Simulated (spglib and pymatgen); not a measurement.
## DyGa$_{3}$Ni$_{2}$ structure problem

A powder of DyGa3Ni2 is hexagonal.

Simulated powder pattern, Cu Kα, λ = 1.54184 Å (kinematic, ideal powder, no thermal factors, no anomalous dispersion; the 18 strongest lines at most, above 1 %, up to 2θ = 90°):

| 2θ (°) | I/Imax (%) |
|---|---|
| 24.96 | 29 |
| 32.15 | 79 |
| 34.89 | 60 |
| 38.11 | 100 |
| 40.51 | 76 |
| 41.68 | 100 |
| 45.06 | 58 |
| 46.61 | 45 |
| 51.65 | 11 |
| 56.83 | 15 |
| 58.22 | 28 |
| 62.18 | 41 |
| 64.71 | 22 |
| 68.45 | 17 |
| 72.10 | 19 |
| 73.69 | 21 |
| 78.49 | 12 |
| 80.81 | 13 |

### Question
What lattice and cell parameters give these lines?

### Answer
Centring P, a = 8.907 Å, b = 8.907 Å, c = 4.024 Å, α = 90.00°, β = 90.00°, γ = 120.00°. Lines: 24.96° (1 0 -1 1), 32.15° (2 0 -2 1), 34.89° (3 0 -3 0), 38.11° (2 1 -3 1), 40.51° (2 2 -4 0), 41.68° (3 0 -3 1), 45.06° (0002), 46.61° (2 2 -4 1), 51.65° (3 2 -5 0), 56.83° (3 2 -5 1), 58.22° (3 0 -3 2), 62.18° (2 2 -4 2), 64.71° (5 0 -5 1), 68.45° (4 2 -6 1), 72.10° (5 1 -6 1), 73.69° (6 0 -6 0), 78.49° (2 1 -3 3), 80.81° (3 0 -3 3). The structure behind the pattern has space group P6/mmm (No. 191); the lines alone need not fix it.

Coordinates from mp-542992 of the Materials Project (computed, not measured). (spglib and pymatgen; tolerance 0.01 Å.)
